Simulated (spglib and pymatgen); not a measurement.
Zr₅CuSb₃: hexagonal, a = 8.6096 Å, b = 8.6096 Å, c = 5.8322 Å, α = 90.00°, β = 90.00°, γ = 120.00°.

Problem. Give the spacings of the planes (111) and (-1 -1 3) and the angle between them.

Solution. d(111) = 3.463 Å, d(-1 -1 3) = 1.772 Å, angle between normals 77.9°; both lie in the zone [1 -1 0].

Problem. Compute d for (-1 1 3) and (031) and their interplanar angle.

Solution. d(-1 1 3) = 1.881 Å, d(031) = 2.286 Å, angle between normals 60.3°; both lie in the zone [-8 1 -3].

Problem. Give the spacings of the planes (323) and (112) and the angle between them.

Solution. d(323) = 1.284 Å, d(112) = 2.414 Å, angle between normals 15.2°; both lie in the zone [1 -3 1].

The structure is the DFT-relaxed one (GGA, GGA+U or r2SCAN) of Materials Project entry mp-1188208. Analysis: spglib and pymatgen, 0.01 Å.
